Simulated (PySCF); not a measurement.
Gas-phase reaction: SnH2Cl2 + 2 HCl = SnH4 + 4 Cl

Computed with PySCF (xtb for GFN2) and rigid-rotor harmonic-oscillator thermochemistry at 1 bar. † marks an energy on the PBE0/def2-TZVP geometry and frequencies; other levels use their own. MP2 and CCSD(T) freeze the core. Open shells (unrestricted): Cl (multiplicity 2); the rest are closed-shell singlets. GFN2 has no spin-polarisation term. Spin-orbit splitting is ignored; it lowers the true energy and changes the entropy of Cl. Sn: scalar-relativistic def2 core potential, no spin-orbit coupling. SnH2Cl2: computed as isolated molecules; such fragments, hydroxides, amides, oligomers or adducts are transient or little studied in the gas. MP2 isn't extrapolated to the basis-set limit. CCSD(T) isn't extrapolated to the basis-set limit.

```csv
level,"ΔH°(298 K), kJ"
BLYP/def2-TZVP†,953
CCSD(T)/def2-SVP†,…
CCSD(T)/def2-TZVPP†,…
GFN2-xTB,…
MP2/def2-SVP†,…
PBE0/def2-SVP†,976
r2SCAN/def2-TZVP†,1012
LDA/def2-TZVP†,1169
```

Question: Complete the blanks.

Answer: 
- CCSD(T)/def2-SVP†, ΔH°(298 K), kJ: 890
- CCSD(T)/def2-TZVPP†, ΔH°(298 K), kJ: 964
- GFN2-xTB, ΔH°(298 K), kJ: 928
- MP2/def2-SVP†, ΔH°(298 K), kJ: 937
